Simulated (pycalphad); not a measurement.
# Phase fractions of Al-81.5Mg (at.%)

All values are pycalphad results on the COST 507 light-alloy database (1999) (1 atm), not direct measurements. The data set is of 1999 and partly superseded. Amounts are mole fractions of atoms. Kinetics are ignored, which matters at the lower temperatures.

```csv
T (K),liquid,hcp,ALMG_GAMMA
840,1.000,-,-
760,0.605,0.395,-
680,-,0.725,0.275
600,-,?,?
520,-,0.610,0.390
440,-,?,?
360,-,0.564,0.436
```

Problem. What belongs in the gaps?

Solution. 
- 600, hcp: 0.657
- 600, ALMG_GAMMA: 0.343
- 440, hcp: 0.581
- 440, ALMG_GAMMA: 0.419

Database names, with the compositions (at.%) that they take in these runs: ALMG_GAMMA: Mg 59 Al 40.
